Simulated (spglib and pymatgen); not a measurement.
Space group I4/mmm (No. 139); a = 13.192 Å, b = 13.192 Å, c = 5.176 Å, α = 90.00°, β = 90.00°, γ = 90.00°

```
atom  site  symmetry       x       y       z
----  ----  --------  ------  ------  ------
Sc      8i      m2m.  0.0000  0.1953  0.0000
Sc      8h      m.2m  0.3626  0.3626  0.0000
Mn     16k       ..2  0.1487  0.3513  0.2500
Si      8i      m2m.  0.0000  0.4106  0.0000
Si      4e       4mm  0.0000  0.0000  0.2481
Si      8j      m2m.  0.2065  0.5000  0.0000
Si      8h      m.2m  0.2059  0.2059  0.0000
```

Problem. How many optical modes are there at Γ, of which symmetry, and which show in IR and Raman spectra?

Solution. Point group 4/mmm, 30 atoms in the primitive cell, 90 modes. Γ = 7A1g + 7A2g + 7B1g + 6B2g + 9Eg + A1u + 8A2u + 4B1u + 4B2u + 14Eu. Acoustic: A2u + Eu. IR active: 7A2u + 13Eu. Raman active: 7A1g + 7B1g + 6B2g + 9Eg. Silent: 7A2g + A1u + 4B1u + 4B2u. (Labels as in phonopy's character tables, standard setting.)

Structure: Materials Project mp-1209006, relaxed with DFT. Worked out with spglib and pymatgen to 0.01 Å.
